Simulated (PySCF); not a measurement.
Stepwise substitution at one centre (Ge Br-OCH3). Gas-phase values, no solvent. One relaxed conformer stands for each flexible species; it need not be the lowest. Strings in code marks are SMILES.

Level of theory: PySCF with PBE-D3(BJ)/def2-TZVP // PBE0-D3(BJ)/def2-SVP. Excitations are Tamm–Dancoff values on a coarser integration grid. The basis has no diffuse functions, so Rydberg states are missing or too high.

```csv
species,LUMO (eV),S1 oscillator strength,HOMO (eV),S1–T1 gap (TDA) (eV)
1 of 4 Br replaced by OCH3 (`C[O][Ge]([Br])([Br])[Br]` (C–O–Ge–Br torsion 60°)),-3.13,0.003,-7.16,0.21
"2 of 4 Br replaced by OCH3 (`[Br][Ge]([O]C)([O]C)[Br]` (C–O–Ge–Br torsion -179°, Br–Ge–O–C torsion 63°))",-2.43,0.004,-6.94,0.23
3 of 4 Br replaced by OCH3 (`C[O][Ge]([Br])([O]C)[O]C`),-1.61,0.004,-6.77,0.27
4 of 4 Br replaced by OCH3 (`[O](C)[Ge]([O]C)([O]C)[O]C`),-0.83,0.011,-6.45,0.31
```
